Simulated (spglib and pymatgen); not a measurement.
## Pr2NiO4: a form to analyse

A powder of Pr$_{2}$NiO$_{4}$ is tetragonal.

Simulated powder pattern, Mo Kα, λ = 0.71073 Å (kinematic, ideal powder, no thermal factors, no anomalous dispersion; the 18 strongest lines at most, above 1 %, up to 2θ = 45°):

| 2θ (°) | I/Imax (%) |
|---|---|
| 11.01 | 29 |
| 13.12 | 14 |
| 14.41 | 100 |
| 14.88 | 78 |
| 19.53 | 28 |
| 19.88 | 36 |
| 21.10 | 42 |
| 24.93 | 11 |
| 25.40 | 12 |
| 25.64 | 43 |
| 28.91 | 17 |
| 30.02 | 14 |
| 30.45 | 11 |
| 33.25 | 11 |
| 33.66 | 15 |
| 34.05 | 11 |
| 36.27 | 11 |
| 44.04 | 13 |

Question: Index the lines and give the lattice centring and cell parameters.

Answer: Centring I, a = b = 3.882 Å, c = 12.445 Å, α = β = γ = 90.00°. Lines: 11.01° (101), 13.12° (004), 14.41° (103), 14.88° (110), 19.53° (105), 19.88° (114), 21.10° (200), 24.93° (204), 25.40° (107), 25.64° (213), 28.91° (215), 30.02° (220), 30.45° (118), 33.25° (217), 33.66° (310), 34.05° (208), 36.27° (314), 44.04° (2 1 11). The structure behind the pattern has space group I4/mmm (No. 139); the lines alone need not fix it.

Structure: Materials Project mp-18839, relaxed with DFT. (spglib and pymatgen; tolerance 0.01 Å.)
